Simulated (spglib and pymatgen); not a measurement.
## LaIO₃ in C2/m

```cif
data_I4La4O12
_chemical_formula_sum 'La4 I4 O12'
_space_group_name_H-M_alt 'C2/m'
_space_group_IT_number 12
_space_group_name_Hall '-C 2y'
_cell_length_a 21.28351
_cell_length_b 4.11206
_cell_length_c 4.48483
_cell_angle_alpha 90.000
_cell_angle_beta 92.219
_cell_angle_gamma 90.000
loop_
_space_group_symop_operation_xyz
  'x, y, z'
  '-x, -y, -z'
  '-x, y, -z'
  'x, -y, z'
  'x+1/2, y+1/2, z'
  '-x+1/2, -y+1/2, -z'
  '-x+1/2, y+1/2, -z'
  'x+1/2, -y+1/2, z'
loop_
_atom_site_label
_atom_site_type_symbol
_atom_site_symmetry_multiplicity
_atom_site_Wyckoff_symbol
_atom_site_fract_x
_atom_site_fract_y
_atom_site_fract_z
_atom_site_occupancy
La1 La 4 i 0.30421 0.00000 0.26632 1
I1 I 4 i 0.08544 0.00000 0.12495 1
O1 O 4 i 0.09682 0.50000 0.05545 1
O2 O 4 i 0.12253 0.00000 0.51648 1
O3 O 4 i 0.24415 0.50000 0.24298 1
```

Task: Decompose the zone-centre vibrations into irreducible representations and say which are IR or Raman active.

Result: Point group 2/m, 10 atoms in the primitive cell, 30 modes. Γ = 10Ag + 5Bg + 5Au + 10Bu. Acoustic: Au + 2Bu. IR active: 4Au + 8Bu. Raman active: 10Ag + 5Bg. Silent: none. (Labels as in phonopy's character tables, standard setting.)

Task: State what symmetry allows for the dielectric, piezoelectric and elastic tensors.

Result: 
```
Item                                                                                                        Result
------------------------  ----------------------------------------------------------------------------------------
Point group                                                                                                    2/m
Centre of inversion                                                                                            yes
Chiral (Sohncke) group                                                                                          no
Spontaneous polarisation                                                                                 forbidden
Dielectric tensor                                                       4 independent; non-zero ε11, ε22, ε33, ε13
Piezoelectric tensor                                                                                      all zero
Elastic tensor            13 independent; non-zero C11, C12, C13, C15, C22, C23, C25, C33, C35, C44, C46, C55, C66
```

(Cartesian frame: b along y, a along x; Voigt indices.)

Coordinates from mp-1080184 of the Materials Project (computed, not measured). By spglib and pymatgen, symprec 0.01 Å.
